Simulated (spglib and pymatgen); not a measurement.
# TmGa2Ni3 in P6/mmm

Space group P6/mmm (No. 191); a = b = 8.8833 Å, c = 3.8858 Å, α = β = 90.00°, γ = 120.00°

```
atom  site  symmetry       x       y       z
----  ----  --------  ------  ------  ------
Tm      1a     6/mmm  0.0000  0.0000  0.0000
Tm      2d      -6m2  0.3333  0.6667  0.5000
Ga      6k       m2m  0.3170  0.3170  0.5000
Ni      3f       mmm  0.0000  0.5000  0.0000
Ni      6l       mm2  0.1809  0.3618  0.0000
```

Task: Expand the sites to the full conventional cell.

Result: 18 atoms, in fractional coordinates:

| atom | x | y | z |
|---|---|---|---|
| Tm | 0.0000 | 0.0000 | 0.0000 |
| Tm | 0.3333 | 0.6667 | 0.5000 |
| Tm | 0.6667 | 0.3333 | 0.5000 |
| Ga | 0.0000 | 0.3170 | 0.5000 |
| Ga | 0.0000 | 0.6830 | 0.5000 |
| Ga | 0.3170 | 0.0000 | 0.5000 |
| Ga | 0.3170 | 0.3170 | 0.5000 |
| Ga | 0.6830 | 0.0000 | 0.5000 |
| Ga | 0.6830 | 0.6830 | 0.5000 |
| Ni | 0.0000 | 0.5000 | 0.0000 |
| Ni | 0.5000 | 0.0000 | 0.0000 |
| Ni | 0.5000 | 0.5000 | 0.0000 |
| Ni | 0.1809 | 0.3618 | 0.0000 |
| Ni | 0.1809 | 0.8191 | 0.0000 |
| Ni | 0.3618 | 0.1809 | 0.0000 |
| Ni | 0.6382 | 0.8191 | 0.0000 |
| Ni | 0.8191 | 0.1809 | 0.0000 |
| Ni | 0.8191 | 0.6382 | 0.0000 |

Structure: Materials Project mp-1106118, relaxed with DFT. By spglib and pymatgen, symprec 0.01 Å.
